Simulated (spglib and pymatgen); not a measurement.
Space group Fd-3m, origin choice 1 (No. 227); a = b = c = 11.297 Å, α = β = γ = 90.00°

```
atom  site  symmetry       x       y       z
----  ----  --------  ------  ------  ------
Nb     48f      2.mm  0.0000  0.0000  0.3010
Fe     16c      .-3m  0.1250  0.1250  0.1250
Fe     32e       .3m  0.3253  0.3253  0.3253
N      16d      .-3m  0.6250  0.6250  0.6250
```

Task: List the strongest reflections for Cu Kα radiation (λ = 1.54184 Å).

Result: Simulated powder pattern, Cu Kα, λ = 1.54184 Å (kinematic, ideal powder, no thermal factors, no anomalous dispersion; the 30 strongest lines at most, above 1 %, up to 2θ = 90°):

```tsv
2θ (°)	d (Å)	I/Imax (%)	hkl
13.58	6.522	1.1	(111)
22.26	3.994	1.4	(220)
26.16	3.406	2.1	(311)
31.68	2.824	11	(400)
34.61	2.592	18	(331)
39.06	2.306	43	(422)
41.54	2.174	100	(511)+(333)
45.42	1.997	39	(440)
48.34	1.883	8.6	(442)
53.17	1.723	1.2	(533)
53.83	1.703	7.2	(622)
58.33	1.582	9.4	(551)+(711)
63.23	1.471	5.4	(731)+(553)
67.92	1.380	12	(733)
70.77	1.331	38	(822)+(660)
72.46	1.304	9.2	(555)+(751)
73.01	1.296	1.1	(662)
76.88	1.240	4.6	(753)+(911)
77.43	1.233	1.5	(842)
79.61	1.204	1.0	(664)
85.53	1.135	17	(933)+(771)
88.20	1.108	5.4	(10 2 0)+(862)
89.81	1.092	7.9	(773)+(951)
```

The structure is the DFT-relaxed one (GGA, GGA+U or r2SCAN) of Materials Project entry mp-1194201. Analysis: spglib and pymatgen, 0.01 Å.
